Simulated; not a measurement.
## Na2Pt (built on the sites of a database entry of Cs2Pt): relaxing the cell for a phonon run

Aim: bring Na2Pt (built on the sites of a database entry of Cs2Pt) to small forces and stress, as phonons need.

Method: DFT PBEsol, scalar-relativistic, plane waves, PAW.

The structure was built from a prototype and need not be the compound's stable phase.

## 1. The structure

The structure is hexagonal, space group P6_3/mmc (No. 194). The conventional cell has a = 4.453 Å, b = 4.453 Å, c = 6.056 Å, α = 90.00°, β = 90.00°, γ = 120.00°. Nearest to Na lie 5 Pt at 2.57 to 3.03 Å and 6 Na at 2.98 Å. Nearest to Na lie 8 Na at 2.98 to 3.03 Å and 6 Pt at 2.98 Å. Pt has 11 Na at 2.57 to 3.03 Å nearest. Farther neighbours are not listed.

Structure file:

```cif
data_structure
_symmetry_space_group_name_H-M 'P6_3/mmc'
_symmetry_Int_Tables_number 194
_cell_length_a 4.4530
_cell_length_b 4.4530
_cell_length_c 6.0557
_cell_angle_alpha 90.000
_cell_angle_beta 90.000
_cell_angle_gamma 120.000
_cell_volume 103.99
loop_
_atom_site_label
_atom_site_type_symbol
_atom_site_symmetry_multiplicity
_atom_site_Wyckoff_symbol
_atom_site_fract_x
_atom_site_fract_y
_atom_site_fract_z
_atom_site_occupancy
Na1 Na 2 d 0.66667 0.33333 0.25000 1
Na2 Na 2 a 0.00000 0.00000 0.00000 1
Pt1 Pt 2 c 0.66667 0.33333 0.75000 1
```

## 2. Probe on a coarse mesh

A quick single point on a coarse mesh tells whether the cell has a gap and how far it is from rest, which sets the k mesh and smearing that follow.

Contents of input.yaml:

```yaml
crystal:
  lattice:
    - [4.453, 0.0, 0.0]
    - [-2.2265, 3.85641, 0.0]
    - [0.0, 0.0, 6.05575]
  atoms:
    - { symbol: Na, position: [0.66666667, 0.33333333, 0.25] }
    - { symbol: Na, position: [0.33333333, 0.66666667, 0.75] }
    - { symbol: Na, position: [0.0, 0.0, 0.0] }
    - { symbol: Na, position: [0.0, 0.0, 0.5] }
    - { symbol: Pt, position: [0.66666667, 0.33333333, 0.75] }
    - { symbol: Pt, position: [0.33333333, 0.66666667, 0.25] }
kpoints:
  mp_grid: { grid: [6, 6, 4] }
hamiltonian:
  xc: pbesol
scf:
  occupations: { method: gaussian, width: 0.1 }
output:
  forces: true
  stress: true
  eigenvalues: true
```

Launch:

```
$ dft run input.yaml --threads 8 --pin off --max-ram 14336MiB --backend cpu --events-out ev --progress --plain --runs-dir out
```

Numbers of over 12 decimals in the logs are rounded to 6 here.

The program printed:

```text
Engine: dft, aarch64-unknown-linux-gnu
Pseudopotentials: kind: paw
Pseudopotential: Na, paw, valence charge 9, recommended cutoff 420 eV (normal), Na.paw
Pseudopotential: Pt, paw, valence charge 18, recommended cutoff 420 eV (normal), Pt.paw
Functional definition: PBEsol
  exchange = pbesol_x
  correlation = pbesol_c
Crystal: 6 atoms, lattice volume = 103.993 Å³
[...]
k-point 0: bands = [... 32 lower, 7.9205, 8.3963, 8.3963, 9.3117, 9.4078, 14.2957, 14.2957, 15.7964, ... 4 higher]
  k-point 1: bands = [... 32 lower, 7.9350, 8.0563, 8.3638, 8.3638, 11.5863, 14.4849, 14.4849, 15.5601, ... 4 higher]
  k-point 2: bands = [... 32 lower, 8.2038, 8.2038, 8.2038, 8.2038, 14.2788, 14.2788, 14.9956, 14.9956, ... 4 higher]
  k-point 20: bands = [... 32 lower, 8.0969, 8.0969, 8.9050, 8.9050, 10.2942, 10.2942, 11.2292, 11.2292, ... 4 higher]
[key lines of the parts left out:]
SCF converged after 6 iterations
Free energy (F): -30669.569975 eV
Fermi energy:    9.369224 eV
P = ⅓ Tr σ = 10.0146 GPa (100.146 kbar)
```

The job ended after 0.88 s (8 threads of Arm Neoverse V2, shared host; peak memory 0.51 GiB).

This step gave:

```yaml
pressure: 10.01 GPa
volume_per_atom: 17.33 Å³
gap_on_the_k_mesh: 0.09612 eV
direct_gap_on_mesh: 0.09612 eV
```

The coarse mesh shows a gap of 0.10 eV and a pressure of 10.0 GPa.

## 3. Coarse relaxation

The start is far from rest, so a relaxation with loose tolerances brings it close first.

input.yaml, as its differences from that of step 2:

```diff
@@ -22 +22,6 @@
   eigenvalues: true
+relax:
+  adjacent_minimum: "off"
+  f_tol: 0.05
+  max_steps: 80
+  cell: { stress_tol: 0.5 }
```

The program printed:

```text
[...]
Crystal: 6 atoms, lattice volume = 103.993 Å³
Basis set: ecut = 420 eV, 2043 PW (Γ), exchange–correlation on 60×60×90 points (8 copies of the dense FFT grid, shifted against one another)
Bands: 44, of which v1, the nominal top of the filled ones, is band 36 counted from 1 (35 counted from 0)
Symmetry: 24 space group operations
[...]
k-points: 21 of 144
[...]
cell:  # Å, volume = 122.5103 Å³
    - [4.855084, 0.0, 0.0]
    - [-2.427542, 4.204626, 0.0]
    - [0.0, 0.0, 6.001343]
  atoms:
    - { symbol: Na, position: [0.666667, 0.333333, 0.25] }
    - { symbol: Na, position: [0.333333, 0.666667, 0.75] }
    - { symbol: Na, position: [0, 0, 0] }
    - { symbol: Na, position: [0, 0, 0.5] }
    - { symbol: Pt, position: [0.666667, 0.333333, 0.75] }
    - { symbol: Pt, position: [0.333333, 0.666667, 0.25] }
[key lines of the parts left out:]
SCF converged after 6 iterations
Free energy (F): -30670.278555 eV
Fermi energy:    7.432750 eV
P = ⅓ Tr σ = 0.2039 GPa (2.039 kbar)
```

Run time: 4.4 s. Hardware: 8 threads; peak memory 0.58 GiB.

The steps of the relaxation:

| step | energy less that of the first step (eV) | largest force component (eV/Å) | pressure (GPa) | volume (Å³) |
| --- | --- | --- | --- | --- |
| 1 | 0.0000 | 0.0000 | 10.01 | 103.99 |
| 2 | -0.5728 | 0.0000 | 3.09 | 115.77 |
| 3 | -0.6916 | 0.0000 | 0.73 | 120.94 |
| 4 | -0.7021 | 0.0000 | 0.06 | 122.51 |
| 5* | -0.7086 | 0.0000 | 0.20 | 122.51 |

Relaxation steps marked * repeat the geometry before them on a plane-wave basis chosen anew for their cell, so energy and pressure can jump there.

The run keeps the 24 symmetry operations that it works with, so distortions that break them were not tested.

| conventional cell, symmetrised | before | after | change |
| --- | --- | --- | --- |
| a (Å) | 4.453 | 4.855 | +9.0 % |
| b (Å) | 4.453 | 4.855 | +9.0 % |
| c (Å) | 6.056 | 6.001 | -0.9 % |
| volume (Å³/atom) | 17.33 | 20.42 | +17.8 % |

This step gave:

| Quantity | Value |
| --- | --- |
| pressure | 0.2039 GPa |
| volume per atom | 20.42 Å³ |
| gap on the k-mesh | 0.2027 eV |
| direct gap on mesh | 0.5922 eV |

In this step the volume went from 17.33 to 20.42 Å³/atom.

## 4. Relaxation, smearing width 0.01 eV

Harmonic phonons are second derivatives at a point where the forces vanish, and they are wanted at zero stress, so atoms and cell are relaxed first.

Contents of input.yaml:

```yaml
crystal:
  lattice:
    - [4.8550836852, 0.0, 0.0]
    - [-2.4275418426, 4.2046258089, 0.0]
    - [0.0, 0.0, 6.0013425797]
  atoms:
    - { symbol: Na, position: [0.6666666667, 0.3333333333, 0.25] }
    - { symbol: Na, position: [0.3333333333, 0.6666666667, 0.75] }
    - { symbol: Na, position: [0.0, 0.0, 0.0] }
    - { symbol: Na, position: [0.0, 0.0, 0.5] }
    - { symbol: Pt, position: [0.6666666667, 0.3333333333, 0.75] }
    - { symbol: Pt, position: [0.3333333333, 0.6666666667, 0.25] }
kpoints:
  mp_grid: { grid: [9, 9, 6] }
hamiltonian:
  xc: pbesol
scf:
  occupations: { method: gaussian, width: 0.01 }
output:
  forces: true
  stress: true
  eigenvalues: true
relax:
  adjacent_minimum: "off"
  f_tol: 0.005
  max_steps: 80
  cell: { stress_tol: 0.05 }
```

The program printed:

```text
[...]
Crystal: 6 atoms, lattice volume = 122.510 Å³
Basis set: ecut = 420 eV, 2379 PW (Γ), exchange–correlation on 72×72×90 points (8 copies of the dense FFT grid, shifted against one another)
Bands: 44, of which v1, the nominal top of the filled ones, is band 36 counted from 1 (35 counted from 0)
[... 1 set-up line left out ...]
[...]
k-points: 48 of 486
[...]
SCF iter   1: F=—  HF=-30670.277126 eV  |F-HF|=—  |Δ(HF+E_count)|=         —  Δρ=4.76e-3  dr2=3.06e-2  ethr=1.77e-3  ⟨swp⟩=5.8  Hψ=7341  notcnv=0
[...]
SCF iter   7: F=-30670.271290 eV  HF=-30670.271290 eV  |F-HF|=4.51e-8  |Δ(HF+E_count)|=   1.51e-8  Δρ=5.74e-6  dr2=7.64e-8  ethr=1.39e-10  ⟨swp⟩=8.4  Hψ=8790  notcnv=0
SCF 1 converged in 7 iterations: F = -30670.271290 eV  dr2 = 7.64e-8
[...]
relax step   1: F+E_penalty+E_count = -30670.27129016 eV  Δ(F+E_penalty+E_count) = +0.000e0 eV  max|allowed force component| = 1.352e-17 eV/Å  Δτ_max = 0.0000 Å  P = +0.220 GPa  Ω = 122.510 Å³  (7 SCF iters, dr2 threshold 1.00e-7 eV, accepted)
Crystal: 6 atoms, lattice volume = 123.095 Å³
Basis set: ecut = 420 eV, 2415 PW (Γ), exchange–correlation on 72×72×90 points (8 copies of the dense FFT grid, shifted against one another)
[...]
SCF iter   6: F=-30670.271896 eV  HF=-30670.271896 eV  |F-HF|=8.69e-10  |Δ(HF+E_count)|=   1.38e-8  Δρ=1.57e-6  dr2=3.17e-9  ethr=6.51e-11  ⟨swp⟩=2.0  Hψ=6047  notcnv=0
SCF 2 converged in 6 iterations: F = -30670.271896 eV  dr2 = 3.17e-9
relax step   2: F+E_penalty+E_count = -30670.27189628 eV  Δ(F+E_penalty+E_count) = -6.061e-4 eV  max|allowed force component| = 2.236e-17 eV/Å  Δτ_max = 0.0000 Å  P = +0.041 GPa  Ω = 123.095 Å³  energy of the carried Pulay correction = -5.090e-5 eV  (6 SCF iters, dr2 threshold 2.26e-7 eV, accepted)
Crystal: 6 atoms, lattice volume = 123.228 Å³
[...]
SCF iter   6: F=-30670.271918 eV  HF=-30670.271918 eV  |F-HF|=6.18e-11  |Δ(HF+E_count)|=  9.35e-10  Δρ=4.13e-7  dr2=2.27e-10  ethr=3.57e-12  ⟨swp⟩=1.0  Hψ=6049  notcnv=0
SCF 3 converged in 6 iterations: F = -30670.271918 eV  dr2 = 2.27e-10
relax step   3: F+E_penalty+E_count = -30670.27191790 eV  Δ(F+E_penalty+E_count) = -2.162e-5 eV  max|allowed force component| = 4.698e-18 eV/Å  Δτ_max = 0.0000 Å  P = -0.001 GPa  Ω = 123.228 Å³  energy of the carried Pulay correction = -6.245e-5 eV  (6 SCF iters, dr2 threshold 9.90e-9 eV, accepted)
[...]
SCF iter   9: F=-30670.271980 eV  HF=-30670.271980 eV  |F-HF|=7.28e-12  |Δ(HF+E_count)|=  7.28e-12  Δρ=1.43e-9  dr2=2.37e-15  ethr=1.00e-12  ⟨swp⟩=1.0  Hψ=4416  notcnv=0
SCF 4 converged in 9 iterations: F = -30670.271980 eV  dr2 = 2.37e-15
relax step   4: F+E_penalty+E_count = -30670.27197955 eV  Δ(F+E_penalty+E_count) = -6.164e-5 eV  max|allowed force component| = 4.313e-18 eV/Å  Δτ_max = 0.0000 Å  P = -0.002 GPa  Ω = 123.228 Å³  stress off target by 6.19e-3 GPa  SCF on the basis re-selected at this cell (its energy is not comparable with the rows above)  (9 SCF iters)
[...]
SCF converged after 9 iterations
Free energy (F): -30670.271980 eV
[...]
Internal energy: -30670.271900 eV  (E = F + TS)
E sigma→0 (E₀):  -30670.271940 eV
Entropy (-TS):   -0.000079 eV (-0.013 meV/atom)
Fermi energy:    7.269089 eV
[...]
--- Stress (GPa, compression-positive) ---
       -0.000163       0.000000      -0.000000
        0.000000      -0.000163       0.000000
       -0.000000       0.000000      -0.006193
  P = ⅓ Tr σ = -0.0022 GPa (-0.022 kbar)
--- Band table (eV; the first three rows and the last of 48) ---
  k-point 0: bands = [... 32 lower, 6.2605, 6.5750, 6.5750, 7.2955, 7.9014, 11.3916, 11.3916, 12.6352, ... 4 higher]
  k-point 1: bands = [... 32 lower, 6.2463, 6.5596, 6.5807, 6.5807, 9.0117, 11.4797, 11.4797, 12.5753, ... 4 higher]
  k-point 2: bands = [... 32 lower, 6.2997, 6.2997, 6.5558, 6.5558, 10.5690, 11.7268, 11.7268, 12.3823, ... 4 higher]
  k-point 47: bands = [... 32 lower, 6.2464, 6.2464, 6.9415, 6.9415, 8.0945, 8.0945, 8.8692, 8.8692, ... 4 higher]
--- Relaxed structure (3 steps of the walk, 3 accepted, 1 SCFs on fresh bases) ---
[...]
cell:  # Å, volume = 123.2278 Å³
    - [4.869795, 0, 0]
    - [-2.434898, 4.217366, 0]
    - [0, 0, 6.000075]
  atoms:
    - { symbol: Na, position: [0.666667, 0.333333, 0.250000] }
    - { symbol: Na, position: [0.333333, 0.666667, 0.750000] }
    - { symbol: Na, position: [0, 0, 0] }
    - { symbol: Na, position: [0, 0, 0.500000] }
    - { symbol: Pt, position: [0.666667, 0.333333, 0.750000] }
    - { symbol: Pt, position: [0.333333, 0.666667, 0.250000] }
```

Elapsed: 7.7 s, on 8 threads; peak memory 0.66 GiB; 56 s of CPU time.

The steps of the relaxation:

| step | energy less that of the first step (eV) | largest force component (eV/Å) | pressure (GPa) | volume (Å³) |
| --- | --- | --- | --- | --- |
| 1 | 0.0000 | 0.0000 | 0.22 | 122.51 |
| 2 | -0.0006 | 0.0000 | 0.04 | 123.10 |
| 3 | -0.0006 | 0.0000 | 0.00 | 123.23 |
| 4* | -0.0007 | 0.0000 | 0.00 | 123.23 |

Relaxation steps marked * repeat the geometry before them on a plane-wave basis chosen anew for their cell, so energy and pressure can jump there.

Forces are held to the 24 operations that the run works with; a distortion that breaks them can't arise in this run.

| conventional cell, symmetrised | before | after | change |
| --- | --- | --- | --- |
| a (Å) | 4.855 | 4.870 | +0.3 % |
| b (Å) | 4.855 | 4.870 | +0.3 % |
| c (Å) | 6.001 | 6.000 | -0.0 % |
| volume (Å³/atom) | 20.42 | 20.54 | +0.6 % |

The relaxed structure:

```xyz
6
Lattice="4.8698 0.0000 0.0000 -2.4349 4.2174 0.0000 0.0000 0.0000 6.0001" Properties=species:S:1:pos:R:3 pbc="T T T"
Na    2.4349    1.4058    1.5000
Na    0.0000    2.8116    4.5001
Na    0.0000    0.0000    0.0000
Na    0.0000    0.0000    3.0000
Pt    2.4349    1.4058    4.5001
Pt    0.0000    2.8116    1.5000
```

This step gave:

```
pressure          : -0.002173 GPa
volume per atom   : 20.54 Å³
gap on the k-mesh : 0 eV
```

In this step the volume went from 20.42 to 20.54 Å³/atom.

## 5. Bringing the structure to rest, smearing width 0.1 eV

The relaxation is repeated from its end, on the mesh and smearing that suit the cell and gap now reached.

input.yaml, as its differences from that of step 4:

```diff
@@ -2,5 +2,5 @@
   lattice:
-    - [4.8550836852, 0.0, 0.0]
-    - [-2.4275418426, 4.2046258089, 0.0]
-    - [0.0, 0.0, 6.0013425797]
+    - [4.8697953319, 0.0, 0.0]
+    - [-2.4348976659, 4.2173664686, 0.0]
+    - [0.0, 0.0, 6.0000750761]
   atoms:
@@ -17,3 +17,3 @@
 scf:
-  occupations: { method: gaussian, width: 0.01 }
+  occupations: { method: gaussian, width: 0.1 }
 output:
@@ -22,2 +22,6 @@
   eigenvalues: true
+  write_density: true
+  write_potential: true
+  elf: true
+  volumetric_format: npy
 relax:
```

The program printed:

```text
[...]
Crystal: 6 atoms, lattice volume = 123.228 Å³
Basis set: ecut = 420 eV, 2415 PW (Γ), exchange–correlation on 72×72×90 points (8 copies of the dense FFT grid, shifted against one another)
Bands: 44, of which v1, the nominal top of the filled ones, is band 36 counted from 1 (35 counted from 0)
[... 1 set-up line left out ...]
[...]
k-points: 48 of 486
[...]
cell:  # Å, volume = 123.2278 Å³
    - [4.869795, -2.8867607647657305e-11, 0.0]
    - [-2.434898, 4.217366, 0.0]
    - [0.0, 0.0, 6.0000750761]
  atoms:
    - { symbol: Na, position: [0.666667, 0.333333, 0.25] }
    - { symbol: Na, position: [0.333333, 0.666667, 0.750000] }
    - { symbol: Na, position: [0.0, 0.0, 0.0] }
    - { symbol: Na, position: [0.0, 0.0, 0.5] }
    - { symbol: Pt, position: [0.666667, 0.333333, 0.750000] }
    - { symbol: Pt, position: [0.333333, 0.666667, 0.25] }
[key lines of the parts left out:]
SCF converged after 6 iterations
Free energy (F): -30670.273757 eV
Fermi energy:    7.251291 eV
P = ⅓ Tr σ = -0.0174 GPa (-0.174 kbar)
```

Elapsed: 4.6 s, on 8 threads; peak memory 0.66 GiB.

Little changed from the start: no atom moved by 0.005 Å and no cell edge by 0.1 %.

Numbers from this step:

| Quantity | Value |
| --- | --- |
| pressure | -0.01738 GPa |

ELF in the ac plane at fractional y = 0.333, with atoms of Na and Pt within 0.2 Å of it. It is the smooth field of the valence electrons, not physical close to the nuclei.

Values, 17 rows by 14 columns, each cell a mean:
```
0.14 0.08 0.07 0.08 0.13 0.22 0.29 0.33 0.34 0.34 0.34 0.33 0.30 0.24
0.21 0.10 0.06 0.09 0.18 0.30 0.33 0.35 0.41 0.46 0.42 0.36 0.34 0.31
0.26 0.12 0.07 0.10 0.23 0.34 0.35 0.43 0.57 0.63 0.59 0.47 0.36 0.35
0.28 0.12 0.06 0.10 0.25 0.35 0.37 0.52 0.65 0.68 0.66 0.56 0.39 0.36
0.28 0.12 0.06 0.10 0.25 0.35 0.37 0.52 0.65 0.68 0.66 0.56 0.39 0.36
0.26 0.12 0.07 0.10 0.23 0.34 0.35 0.43 0.57 0.63 0.59 0.46 0.36 0.35
0.20 0.10 0.06 0.08 0.18 0.29 0.33 0.34 0.40 0.44 0.41 0.35 0.33 0.31
0.14 0.08 0.07 0.08 0.13 0.21 0.28 0.32 0.33 0.34 0.34 0.33 0.30 0.23
0.13 0.12 0.11 0.12 0.13 0.16 0.19 0.21 0.21 0.20 0.21 0.22 0.20 0.16
0.20 0.21 0.21 0.22 0.21 0.17 0.11 0.06 0.05 0.06 0.05 0.06 0.09 0.15
0.29 0.33 0.33 0.33 0.30 0.20 0.06 0.07 0.29 0.43 0.34 0.10 0.04 0.16
0.34 0.38 0.39 0.38 0.35 0.20 0.06 0.28 0.57 0.49 0.57 0.38 0.06 0.15
0.35 0.39 0.40 0.39 0.36 0.19 0.06 0.37 0.52 0.26 0.47 0.47 0.08 0.14
0.34 0.38 0.39 0.38 0.35 0.20 0.06 0.27 0.56 0.50 0.56 0.36 0.06 0.15
0.29 0.32 0.33 0.33 0.30 0.19 0.06 0.07 0.28 0.41 0.32 0.11 0.05 0.16
0.20 0.21 0.21 0.21 0.21 0.17 0.11 0.06 0.05 0.05 0.05 0.06 0.09 0.15
0.13 0.11 0.11 0.11 0.13 0.16 0.19 0.22 0.22 0.21 0.22 0.22 0.20 0.16
```
Columns run along a (4.9 Å), rows up along c (6.0 Å). Atoms in or near the plane, at fractional coordinates: Na at (0.67, 0.25), Pt at (0.67, 0.75).

Electrostatic potential energy in the ac plane at fractional y = 0.333, with atoms of Na and Pt within 0.2 Å of it. With pseudopotentials it is smooth inside the atoms' cores, unlike the true potential.

Ten even steps from '0' (-63 eV) to '9' (11 eV), each cell a mean:
```
99999999999999
99999999767899
99999996212589
99999984000389
99999984000389
99999996312589
99999999767899
99999999999999
99999999999999
99999999999999
99999999878999
99999998413799
99999997201699
99999998524799
99999999878999
99999999999999
99999999999999
```
Columns run along a (4.9 Å; values clipped at the 3rd and 97th percentile), rows up along c (6.0 Å). Atoms in or near the plane, at fractional coordinates: Na at (0.67, 0.25), Pt at (0.67, 0.75).

Valence density in the ac plane at fractional y = 0.333, with atoms of Na and Pt within 0.2 Å of it. It is the smooth field of the valence electrons, not physical close to the nuclei.

Ten steps, logarithmic in the rise over the least value, from '_' (0 e/Å³) to '@' (18 e/Å³), each cell a mean:
```
______________....::::..____
____________..::==++==--..__
__________..::==**####++::..
__________..--**%%%%%%**--..
__________..--**%%%%%%**--..
__________..::==**####++::..
____________..::======::..__
______________....::....____
____________________________
____________________________
________________::==--..____
__......______::**%%##--____
__......______==%%@@%%++..__
__......______::**%%##--____
________________::==--..____
____________________________
____________________________
```
Columns run along a (4.9 Å), rows up along c (6.0 Å). Atoms in or near the plane, at fractional coordinates: Na at (0.67, 0.25), Pt at (0.67, 0.75).

In this step the volume went from 20.54 to 20.54 Å³/atom.

## 6. Relaxing to small forces for the phonons

Phonons need a cell at rest on their own settings, so the relaxation is repeated with tight tolerances on forces and stress, using the mesh and the filling of the phonon run that follows.

input.yaml, the sections that differ from step 5:

```yaml
scf:
  occupations: { method: methfessel_paxton, width: 0.2 }
output:
  forces: true
  stress: true
  eigenvalues: true
relax:
  adjacent_minimum: "off"
  f_tol: 0.001
  max_steps: 60
  cell: { stress_tol: 0.01 }
# crystal, kpoints, hamiltonian: as in step 5
```

The program printed:

```text
[...]
Crystal: 6 atoms, lattice volume = 123.228 Å³
Basis set: ecut = 420 eV, 2415 PW (Γ), exchange–correlation on 72×72×90 points (8 copies of the dense FFT grid, shifted against one another)
Bands: 44, of which v1, the nominal top of the filled ones, is band 36 counted from 1 (35 counted from 0)
[... 1 set-up line left out ...]
[...]
k-points: 48 of 486
[...]
cell:  # Å, volume = 123.0990 Å³
    - [4.869619, -2.8866559411244464e-11, 0.0]
    - [-2.434809, 4.217213, 0.0]
    - [0.0, 0.0, 5.994241]
  atoms:
    - { symbol: Na, position: [0.666667, 0.333333, 0.250000] }
    - { symbol: Na, position: [0.333333, 0.666667, 0.750000] }
    - { symbol: Na, position: [0, 0, 0] }
    - { symbol: Na, position: [0, 0, 0.500000] }
    - { symbol: Pt, position: [0.666667, 0.333333, 0.750000] }
    - { symbol: Pt, position: [0.333333, 0.666667, 0.250000] }
[key lines of the parts left out:]
SCF converged after 6 iterations
Free energy (F): -30670.271897 eV
Fermi energy:    7.217789 eV
P = ⅓ Tr σ = -0.0001 GPa (-0.001 kbar)
```

It took 7.2 s on 8 threads; peak memory 0.66 GiB; 53 s of CPU time.

Little changed from the start: no atom moved by 0.005 Å and no cell edge by 0.1 %.

This step gave:

```
pressure        : -1.41e-4 GPa
volume per atom : 20.52 Å³
```

The forces vanish by symmetry and the pressure is 0.000 GPa, within the tolerances set. The cell now holds 20.52 Å³/atom.

## 7. Results

* space group after relaxation (within 0.01 Å): P6_3/mmc
* lattice constant a: 4.870 Å
* lattice constant b: 4.870 Å
* lattice constant c: 5.994 Å
* volume per atom: 20.5 Å³

What this shows: The forces vanish by symmetry and the pressure is 0.000 GPa, within the tolerances set. The cell now holds 20.52 Å³/atom. The relaxation keeps the symmetry of its start, so it says nothing on stability against lower symmetry. Spin-orbit coupling is left out, which can matter for the heavy elements here. The starting cell was built on a prototype and not taken from a measurement, so the phase need not exist.

[Logs are printed without paths, hosts, clocks, repeated set-up lines and the standing remarks that a program may print on its own settings, such as how far it seeks lower states.]

[Hosts, paths, dates, database ids (printed as entryN), source tags and the programs' standing remarks are cut or masked in the printed files.]
